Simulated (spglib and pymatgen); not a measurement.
CaYb₂O₄ in Pnma

Space group Pnma (No. 62); a = 9.166 Å, b = 3.435 Å, c = 11.884 Å, α = β = γ = 90.00°

| atom | site | symmetry | x | y | z |
|---|---|---|---|---|---|
| Ca | 4c | .m. | 0.2589 | 0.2500 | 0.3402 |
| Yb | 4c | .m. | 0.0996 | 0.2500 | 0.1032 |
| Yb | 4c | .m. | 0.0679 | 0.2500 | 0.6111 |
| O | 4c | .m. | 0.0817 | 0.2500 | 0.9106 |
| O | 4c | .m. | 0.0026 | 0.2500 | 0.2811 |
| O | 4c | .m. | 0.1573 | 0.7500 | 0.4881 |
| O | 4c | .m. | 0.2161 | 0.7500 | 0.1979 |

Q: Expand the sites to the full conventional cell.

A: 28 atoms, in fractional coordinates:

| atom | x | y | z |
|---|---|---|---|
| Ca | 0.2411 | 0.7500 | 0.8402 |
| Ca | 0.2589 | 0.2500 | 0.3402 |
| Ca | 0.7411 | 0.7500 | 0.6598 |
| Ca | 0.7589 | 0.2500 | 0.1598 |
| Yb | 0.0996 | 0.2500 | 0.1032 |
| Yb | 0.4004 | 0.7500 | 0.6032 |
| Yb | 0.5996 | 0.2500 | 0.3968 |
| Yb | 0.9004 | 0.7500 | 0.8968 |
| Yb | 0.0679 | 0.2500 | 0.6111 |
| Yb | 0.4321 | 0.7500 | 0.1111 |
| Yb | 0.5679 | 0.2500 | 0.8889 |
| Yb | 0.9321 | 0.7500 | 0.3889 |
| O | 0.0817 | 0.2500 | 0.9106 |
| O | 0.4183 | 0.7500 | 0.4106 |
| O | 0.5817 | 0.2500 | 0.5894 |
| O | 0.9183 | 0.7500 | 0.0894 |
| O | 0.0026 | 0.2500 | 0.2811 |
| O | 0.4974 | 0.7500 | 0.7811 |
| O | 0.5026 | 0.2500 | 0.2189 |
| O | 0.9974 | 0.7500 | 0.7189 |
| O | 0.1573 | 0.7500 | 0.4881 |
| O | 0.3427 | 0.2500 | 0.9881 |
| O | 0.6573 | 0.7500 | 0.0119 |
| O | 0.8427 | 0.2500 | 0.5119 |
| O | 0.2161 | 0.7500 | 0.1979 |
| O | 0.2839 | 0.2500 | 0.6979 |
| O | 0.7161 | 0.7500 | 0.3021 |
| O | 0.7839 | 0.2500 | 0.8021 |

The structure is the DFT-relaxed one (GGA, GGA+U or r2SCAN) of Materials Project entry mp-22161. Worked out with spglib and pymatgen to 0.01 Å.
